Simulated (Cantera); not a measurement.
What does this Cantera script print?

```python
import numpy as np
import cantera as ct

gas_names = """
    F2 O
""".split()
cond_names = """
    Na2O(c) Na2O(a) Na2O(L) NaF(s) NaF(L)
""".split()


# ... load() reads the species with a 1 bar reference pressure and builds the phases ...
species = {s.name: s for s in load("nasa_gas.yaml", gas_names) + load("nasa_condensed.yaml", cond_names)}
# Each term lists the table entries of one substance; the one whose range holds T is used.
reactions = {
    'F2(g) + Na2O = O(g) + 2 NaF':
        [(-1, ['F2']), (-1, ['Na2O(c)', 'Na2O(a)', 'Na2O(L)']), (1, ['O']), (2, ['NaF(s)', 'NaF(L)'])],
}


def pick(names, T):
    return next(species[n] for n in names if species[n].thermo.min_temp <= T <= species[n].thermo.max_temp)


results = []
for label, terms in reactions.items():
    print(label)
    print("     T/K   dH/kJ  dS/(J/K)   dG/kJ   log10 K")
    for T in [1875, 1975, 2075, 2175, 2275, 2375, 2475, 2575]:
        used = [(nu, pick(names, T)) for nu, names in terms]
        dH = sum(nu * s.thermo.h(T) for nu, s in used) / 1e6
        dS = sum(nu * s.thermo.s(T) for nu, s in used) / 1e3
        dG = dH - T * dS / 1e3
        logK = -dG * 1e6 / (ct.gas_constant * T * np.log(10))
        results.append((label, T, dH, dS, dG, logK, [s.name for _, s in used]))
        print(f"{T:8g} {dH:8.1f} {dS:8.1f} {dG:8.1f} {logK:8.2f}")
```

Result:

```
F2(g) + Na2O = O(g) + 2 NaF
     T/K   dH/kJ  dS/(J/K)   dG/kJ   log10 K
    1875   -460.5     12.2   -483.4    13.47
    1975   -459.5     12.8   -484.7    12.82
    2075   -458.5     13.2   -486.0    12.23
    2175   -457.6     13.7   -487.3    11.70
    2275   -456.7     14.1   -488.7    11.22
    2375   -455.8     14.4   -490.1    10.78
    2475   -455.0     14.8   -491.6    10.37
    2575   -454.2     15.1   -493.1    10.00
```

Source: NASA polynomial tables (part measured, part estimated), evaluated in Cantera. Condensed species are held in their standard states even where they would react or evaporate.
